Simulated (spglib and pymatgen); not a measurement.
Ce(BIr)₂: a form to analyse

```yaml
crystal:
  lattice:
    - [0.00000, 4.71092, 5.34791]
    - [3.00291, 0.00000, 5.34791]
    - [3.00291, 4.71092, 0.00000]
  atoms:
    - { symbol: Ce, position: [0.75000, 0.75000, 0.75000] }
    - { symbol: Ce, position: [0.50000, 0.50000, 0.50000] }
    - { symbol: B, position: [0.07218, 0.42782, 0.07218] }
    - { symbol: B, position: [0.42782, 0.07218, 0.42782] }
    - { symbol: B, position: [0.17782, 0.82218, 0.17782] }
    - { symbol: B, position: [0.82218, 0.17782, 0.82218] }
    - { symbol: Ir, position: [0.37984, 0.37984, 0.12016] }
    - { symbol: Ir, position: [0.12016, 0.12016, 0.37984] }
    - { symbol: Ir, position: [0.87016, 0.87016, 0.12984] }
    - { symbol: Ir, position: [0.12984, 0.12984, 0.87016] }
```

### Question
Give the reciprocal lattice vectors (with 2π) and the volume of the Brillouin zone.

### Answer
rows in 1/Å:
```
-1.0462   0.6669   0.5874
 1.0462  -0.6669   0.5874
 1.0462   0.6669  -0.5874
```

Zone volume 1.639 Å⁻³.

### Question
Reduce the Γ-centred 10×10×10 Monkhorst–Pack mesh by symmetry and time reversal: how many points are left?

### Answer
171 of 1000.

Structure: Materials Project mp-8680, relaxed with DFT. Analysis: spglib and pymatgen, 0.01 Å.
